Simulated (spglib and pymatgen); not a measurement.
A powder of EuZn$_{5}$ is hexagonal.

Simulated powder pattern, Cu Kα, λ = 1.54184 Å (kinematic, ideal powder, no thermal factors, no anomalous dispersion; the 18 strongest lines at most, above 1 %, up to 2θ = 90°):

| 2θ (°) | I/Imax (%) |
|---|---|
| 21.05 | 4.0 |
| 28.54 | 42 |
| 33.33 | 30 |
| 38.67 | 35 |
| 39.75 | 100 |
| 42.86 | 26 |
| 44.44 | 9.3 |
| 55.35 | 14 |
| 56.67 | 12 |
| 59.08 | 20 |
| 59.56 | 5.6 |
| 63.91 | 24 |
| 69.99 | 17 |
| 76.13 | 5.3 |
| 76.41 | 14 |
| 77.26 | 4.9 |
| 82.94 | 3.6 |
| 85.69 | 19 |

### Question
Index the lines and give the lattice centring and cell parameters.

### Answer
Centring P, a = b = 5.377 Å, c = 4.220 Å, α = β = 90.00°, γ = 120.00°. Lines: 21.05° (0001), 28.54° (1 0 -1 1), 33.33° (1 1 -2 0), 38.67° (2 0 -2 0), 39.75° (1 1 -2 1), 42.86° (0002), 44.44° (2 0 -2 1), 55.35° (1 1 -2 2), 56.67° (2 1 -3 1), 59.08° (2 0 -2 2), 59.56° (3 0 -3 0), 63.91° (3 0 -3 1), 69.99° (2 2 -4 0), 76.13° (3 0 -3 2), 76.41° (1 1 -2 3), 77.26° (3 1 -4 1), 82.94° (4 0 -4 0), 85.69° (2 2 -4 2). The structure behind the pattern has space group P6/mmm (No. 191); the lines alone need not fix it.

Coordinates from mp-2436 of the Materials Project (computed, not measured). Analysis: spglib and pymatgen, 0.01 Å.
